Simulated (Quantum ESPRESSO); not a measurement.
```xyz
8
Lattice="4.8765 0.0000 0.0000 0.0000 4.8765 0.0000 0.0000 0.0000 9.5492" Properties=species:S:1:pos:R:3 pbc="T T T"
Cs     0.0000     2.4383     2.9075
Cs     2.4383     0.0000     6.6417
Li     2.4383     0.0000     0.7782
Li     0.0000     2.4383     8.7710
Cl     0.0000     2.4383     6.4155
Cl     2.4383     0.0000     3.1337
Cl     0.0000     0.0000     0.0000
Cl     2.4383     2.4383     0.0000
```
The cell was made here from a computed Materials Project entry: strained by +1 % along the unique axis and by -0.5 % across it, atoms relaxed (PBE without dispersion, pw.x of a modified build of Quantum ESPRESSO, symmetry kept). The parent is CsLiCl2 in P4/nmm; whether this form has been observed was not checked. Stability against distortions was not tested.

A lattice sum over point charges, one formal value an element (Cs +1, Li +1, Cl -1), with no Sternheimer factor, costs far less than a self-consistent run. Taken along the main axis of each site's self-consistent tensor, it gives:

```csv
site,"V along that axis, point charges (a.u.)"
"Cs (atoms 1, 2)",0.003
"Cl1 (atoms 5, 6)",0.012
"Cl2 (atoms 7, 8)",-0.012
```

Problem. How do the values of the PAW reconstruction of the field gradient on a scalar-relativistic PBE ground state (Quantum ESPRESSO, JTH datasets) compare?

Solution. 
| site | Vzz, PAW (a.u.) | PAW over point charges |
|---|---|---|
| Cs | 0.425 | – |
| Cl1 | 0.219 | 18 |
| Cl2 | -0.105 | 9.1 |
  Cores are frozen. Against all-electron runs on small test molecules, this scheme's |Vzz| missed by −3 to −9 % on Cl. Cs had no test against all-electron runs. Spin–orbit coupling is left out, a limit on Cs.
